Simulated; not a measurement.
Job for the program: U-CCSD(T)/cc-pV(T+d)Z on AlF, a point of a bond scan (R = 1.839 Å). Files ending in .json are basis or fitting sets from the Basis Set Exchange.

Input for the program:
```yaml
crystal:
  periodic: [false, false, false]
  atoms:
    - {symbol: Al, position_ang: [-0.00000000, -0.00000000, -0.68383978]}
    - {symbol: F, position_ang: [0.00000000, 0.00000000, 1.15492939]}
basis:
  gaussian:
    orbitals: cc-pV_T+d_Z.json
correlation: {method: ccsd_t, electrons: outside_noble_gas}
scf: {omitted_lower_state_checks: [cluster_reference]}
magnetization: {spin_polarized: true, initial_magnetization: 0}
```

### Question
Predict the final total energy.

### Answer
-341.7908 hartree (reference determinant -341.4587, T1 diagnostic 0.017).
